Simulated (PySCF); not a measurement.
Gas-phase reaction: 2 CHCl + 2 CH₃ ⇌ Cl₂ + C₄H₈ (cyclic)

Computed with PySCF and rigid-rotor harmonic-oscillator thermochemistry at 1 bar. 'Table' is the NASA 1993 thermochemical table (part measured, part estimated). † marks an energy on the PBE0/def2-TZVP geometry and frequencies. Open shells (unrestricted): CH₃ (multiplicity 2); the rest are closed-shell singlets. B3LYP is the form with VWN-RPA correlation. The harmonic model lacks anharmonicity and excited electronic states, which grow with temperature; levels with a mode under 35 cm⁻¹ are left out. The table's entry may be an old estimate for CHCl, C₄H₈ (cyclic) (not checked at source).

| level | ΔH°(298 K), kJ | minus table | ΔG°(2500 K), kJ |
|---|---|---|---|
| table | -882.0 | - | 56.8 |
| B3LYP/def2-TZVP† | -857.8 | 24.2 | 88.3 |
| HF/def2-TZVP† | -688.4 | 193.6 | 257.8 |
| PBE/def2-TZVP† | -917.0 | -35.0 | 29.2 |
| ωB97M-V/def2-TZVP† | -911.3 | -29.3 | 34.9 |
| ωB97X-V/def2-TZVP† | -926.9 | -44.9 | 19.2 |
